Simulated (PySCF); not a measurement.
Computed shifts of a molecule C₄H₄BrF, PBE/pcSseg-1 run with PySCF, GIAO, gas phase, atoms alike by connectivity averaged where their shifts nearly agree, in ppm (number of nuclei): ¹³C: 202.3 (1), 139.6 (1), 127.8 (1), 34.0 (1). ¹⁹F: -153.4 (1). ¹H: 7.66 (1), 2.64 (3). References: ¹³C against TMS (σ = 182.0 ppm); ¹⁹F against CFCl3 (σ = 133.6 ppm); ¹H against TMS (σ = 31.49 ppm), references at their B3LYP-D3(BJ)/def2-TZVP geometries, non-relativistic (without spin–orbit terms, shifts of atoms bonded to Cl or Br come out too high). Coordinates come from a r2SCAN-D4/def2-SVP optimisation. One conformer was computed; it need not be the lowest.

### Question
Identify the compound among the candidates.
(A) C=C(Br)/C=C\F
(B) F[C@@H]1CC=C1Br
(C) CC=C=C(F)Br
(D) CC(Br)=C=CF

### Answer
D, CC(Br)=C=CF
